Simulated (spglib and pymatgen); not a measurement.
Mg2FeH6: one structure

An unreduced description of a crystal follows.

```xyz
9
Lattice="-1.3704 -3.6795 2.1856 -0.1844 4.5526 -6.3103 1.1675 0.4917 -7.6795" Properties=species:S:1:pos:R:3 pbc="T T T"
Fe     0.7976     1.0478    -6.5117
H      0.0914     2.2467    -7.1812
H      0.6150     2.5101   -11.0290
H     -0.5746     0.4586    -6.1191
H     -0.0510     0.7221    -9.9669
H     -0.5235    -1.8571    -2.9912
H      0.7483     0.2733    -7.8466
Mg     0.0617    -1.5888    -6.7924
Mg     0.1631     0.0050    -4.0454
```

### Question
Reduce this cell to its standard setting and name the space group.

### Answer
Cubic, point group m-3m, Pearson symbol cF36; the primitive cell holds 9 atoms. Sites, in one of the equivalent choices of origin:

Space group Fm-3m (No. 225); a = 6.3551 Å, b = 6.3551 Å, c = 6.3551 Å, α = 90.00°, β = 90.00°, γ = 90.00°

```csv
atom,site,symmetry,x,y,z
Mg,8c,-43m,0.2500,0.2500,0.2500
Fe,4a,m-3m,0.0000,0.0000,0.0000
H,24e,4m.m,0.0000,0.0000,0.2430
```

Coordinates from mp-23804 of the Materials Project (computed, not measured). By spglib and pymatgen, symprec 0.01 Å.
